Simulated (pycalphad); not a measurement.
## Phase fractions of Sn-82.75Zn (wt.%)

CALPHAD calculation (pycalphad, COST 507 light-alloy database (1999)), 1 atm. The data set is of 1999 and partly superseded. Phase fractions are per mole of atoms.

| T (°C) | liquid | hcp (Zn) | bct (Sn) |
|---|---|---|---|
| 402 | 1.000 | - | - |
| 377 | (withheld) | (withheld) | - |
| 352 | 0.247 | 0.753 | - |
| 327 | 0.190 | 0.810 | - |
| 302 | 0.163 | 0.837 | - |
| 277 | 0.146 | 0.854 | - |
| 252 | 0.134 | 0.866 | - |
| 227 | 0.126 | 0.874 | - |
| 202 | 0.119 | 0.881 | - |
| 177 | - | 0.897 | 0.103 |
| 152 | - | 0.897 | 0.103 |
| 127 | - | 0.897 | 0.103 |
| 102 | - | 0.897 | 0.103 |
| 77 | - | 0.897 | 0.103 |
| 52 | - | 0.897 | 0.103 |
| 27 | - | 0.897 | 0.103 |

Complete the blanks.


- 377, liquid: 0.671
- 377, hcp (Zn): 0.329
